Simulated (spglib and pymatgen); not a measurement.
Space group R-3m, hexagonal axes (No. 166); a = b = 3.920 Å, c = 22.505 Å, α = β = 90.00°, γ = 120.00°

```json
[
 {"atom": "Lu", "site": "3a", "symmetry": "-3m", "x": "0.0000", "y": "0.0000", "z": "0.0000"},
 {"atom": "Tl", "site": "3b", "symmetry": "-3m", "x": "0.0000", "y": "0.0000", "z": "0.5000"},
 {"atom": "S", "site": "6c", "symmetry": "3m", "x": "0.0000", "y": "0.0000", "z": "0.2689"}
]
```

Question: Describe the stacking of atomic layers parallel to (012) and the surface mesh of an ideal cut.

Answer: Surface mesh 3.920 Å × 7.836 Å, angle 90.0°, area 30.71 Å². The stacking repeats (up to a lateral shift) every 3.250 Å. Layers (atoms within 0.1 Å grouped), per mesh:

```tsv
layer	height (Å)	atoms	gap to next (Å)
1	0.00	S	0.25
2	0.25	S	1.50
3	1.75	Lu Tl	1.50
```

The structure is the DFT-relaxed one (GGA, GGA+U or r2SCAN) of Materials Project entry mp-1001604. Analysis: spglib and pymatgen, 0.01 Å.
